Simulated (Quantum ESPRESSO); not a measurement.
**Electric field gradients in MgZnS₂ (changed cell)**

```
MgZnS2
1.0
    3.94072     0.00000     0.00000
   -1.97036     3.41276     0.00000
    0.00000     0.00000     6.42612
Mg Zn S
1 1 2
Direct
  0.33333   0.66667   0.99859
  0.66667   0.33333   0.50034
  0.33333   0.66667   0.38438
  0.66667   0.33333   0.86670
```
The cell was made here from a computed Materials Project entry: one of 2 Zn replaced by Mg, cell and atoms relaxed (PBE without dispersion, pw.x of a modified build of Quantum ESPRESSO, symmetry kept). The parent is ZnS in P6₃mc. The swapped cell is a model, not a known phase. Stability against distortions was not tested.

Computed: field gradients by a PBE PAW density (pw.x of Quantum ESPRESSO, JTH datasets) with the all-electron reconstruction of Petrilli and co-workers, 20 Ha, k-mesh 7×7×4 through Γ.

```tsv
site	site symmetry	Vzz (10²¹ V/m²)	η_Q	∣C_Q∣ (MHz)
Mg (atom 1)	3m	under 0.2	–	under 0.94 (²⁵Mg)
Zn (atom 2)	3m	-0.54	0.00	1.95 (⁶⁷Zn)
S1 (atom 3)	3m	-4.44	0.00	7.28 (³³S)
S2 (atom 4)	3m	4.43	0.00	7.26 (³³S)
```

Quadrupole moments taken as inputs (sizes, barn, from the tables of PySCF and pymatgen): ²⁵Mg 0.199, ⁶⁷Zn 0.15, ³³S 0.0678.

Convention: |Vzz| is the largest principal value, η_Q = (Vxx − Vyy)/Vzz, |C_Q| = |eQVzz/h|. Cores are frozen. Against all-electron runs on small test molecules, this scheme's |Vzz| missed by +4 % on Zn, −3 % on S. Static lattice: thermal averaging is not included.
